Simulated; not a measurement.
MgS in P6₃/mmc

```cif
data_Mg2S2
_chemical_formula_sum 'Mg2 S2'
_space_group_name_H-M_alt 'P63/mmc'
_space_group_IT_number 194
_space_group_name_Hall '-P 6c 2c'
_cell_length_a 3.66608
_cell_length_b 3.66608
_cell_length_c 6.17868
_cell_angle_alpha 90.000
_cell_angle_beta 90.000
_cell_angle_gamma 120.000
loop_
_atom_site_label
_atom_site_type_symbol
_atom_site_symmetry_multiplicity
_atom_site_Wyckoff_symbol
_atom_site_fract_x
_atom_site_fract_y
_atom_site_fract_z
_atom_site_occupancy
Mg1 Mg 2 a 0.00000 0.00000 0.00000 1
S1 S 2 c 0.33333 0.66667 0.25000 1
```

### Question
What layers does a cut along (001) meet, and what is the surface unit cell?

### Answer
Surface mesh 3.666 Å × 3.666 Å, angle 120.0°, area 11.64 Å². The stacking repeats (up to a lateral shift) every 6.179 Å. Layers (atoms within 0.1 Å grouped), per mesh:

```json
[
 {"layer": "1", "height (Å)": "0.00", "atoms": "Mg", "formal charge": "+2", "gap to next (Å)": "1.54"},
 {"layer": "2", "height (Å)": "1.54", "atoms": "S", "formal charge": "-2", "gap to next (Å)": "1.54"},
 {"layer": "3", "height (Å)": "3.09", "atoms": "Mg", "formal charge": "+2", "gap to next (Å)": "1.54"},
 {"layer": "4", "height (Å)": "4.63", "atoms": "S", "formal charge": "-2", "gap to next (Å)": "1.54"}
]
```

With formal charges Mg +2, S -2: every repeat unit of whole layers carries a dipole, Tasker type III (polar); the ideal cut needs charge compensation.

Relaxed structure: PBE, not spin-polarised, no dispersion term. These elements were put into this structure type; it need not be a real phase. By spglib and pymatgen, symprec 0.01 Å.
